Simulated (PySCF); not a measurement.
Gas-phase reaction: GeO2 + 3 S → GeS + 2 SO

Method: PySCF energies plus ideal-gas RRHO corrections (1 bar). † marks an energy on the PBE0/def2-TZVP geometry and frequencies; other levels use their own. 6-31G* has spherical d functions here. Open shells (unrestricted): S (multiplicity 3), SO (multiplicity 3); the rest are closed-shell singlets. Spin-orbit splitting is ignored; it lowers the true energy and changes the entropy of S. B3LYP is the form with VWN-RPA correlation. Ge: all electrons, no relativistic terms. GeO2: computed as isolated molecules; such fragments, hydroxides, amides, oligomers or adducts are transient or little studied in the gas.

PBE0/def2-QZVP† gives ΔH°(298 K) = -670 kJ.

Task: What do ωB97X-V/def2-TZVP†, B3LYP/6-31G*, BLYP/def2-TZVP† give?

Result: ωB97X-V/def2-TZVP†: -656 kJ; B3LYP/6-31G*: -619 kJ; BLYP/def2-TZVP†: -659 kJ. For scale, ΔH°(298 K) is -670 kJ at this level, -665 kJ at ωB97M-V/def2-TZVP†, and runs from -796 to -367 kJ over the 20 levels computed.
